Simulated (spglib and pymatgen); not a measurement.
# Sr(SbPd)₂ in P4/nmm

Space group P4/nmm, origin choice 1 (No. 129); a = 4.671 Å, b = 4.671 Å, c = 10.752 Å, α = 90.00°, β = 90.00°, γ = 90.00°

```
atom  site  symmetry       x       y       z
----  ----  --------  ------  ------  ------
Sr      2c       4mm  0.0000  0.5000  0.2408
Sb      2b      -4m2  0.5000  0.5000  0.5000
Sb      2c       4mm  0.5000  0.0000  0.1259
Pd      2a      -4m2  0.0000  0.0000  0.0000
Pd      2c       4mm  0.5000  0.0000  0.3722
```

The cell is strained by +3 % along [111]; perpendicular directions and fractional coordinates are kept.

Problem. Give the symmetry of the changed crystal and its independent sites.

Solution. Monoclinic, point group 2/m (order 4, from 16), Pearson symbol mS20. (No energy is implied.) Sites in one of the equivalent settings:

Space group C2/m (No. 12); a = 6.6609 Å, b = 6.6060 Å, c = 10.9873 Å, α = γ = 90.00°, β = 91.51°

```csv
atom,site,symmetry,x,y,z
Sr,4i,m,0.2500,0.5000,0.2408
Sb,4h,2,0.5000,0.2500,0.5000
Sb,4i,m,0.2500,0.0000,0.1259
Pd,4g,2,0.0000,0.2500,0.0000
Pd,4i,m,0.2500,0.0000,0.3722
```

The structure is the DFT-relaxed one (GGA, GGA+U or r2SCAN) of Materials Project entry mp-8468. (spglib and pymatgen; tolerance 0.01 Å.)
